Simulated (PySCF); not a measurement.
Gas-phase reaction: 2 NbCl5 + 5 F2 → 2 NbF5 + 5 Cl2

Energies from PySCF, thermal terms from the rigid-rotor harmonic-oscillator model, ideal gas at 1 bar. † marks an energy on the PBE0/def2-TZVP geometry and frequencies. All species are closed-shell singlets. Nb: scalar-relativistic def2 core potential, no spin-orbit coupling.

ωB97X-V/def2-TZVP† gives ΔH°(298 K) = -2077 kJ.

**Question.** What do M06-2X/def2-TZVP†, PBE0/def2-SVP†, PBE0/def2-QZVP† give?

**Answer.** M06-2X/def2-TZVP†: -2063 kJ; PBE0/def2-SVP†: -1956 kJ; PBE0/def2-QZVP†: -2074 kJ. For scale, ΔH°(298 K) is -2077 kJ at this level, -2066 kJ at ωB97M-V/def2-TZVP†, and runs from -2256 to -1517 kJ over the 17 levels computed.
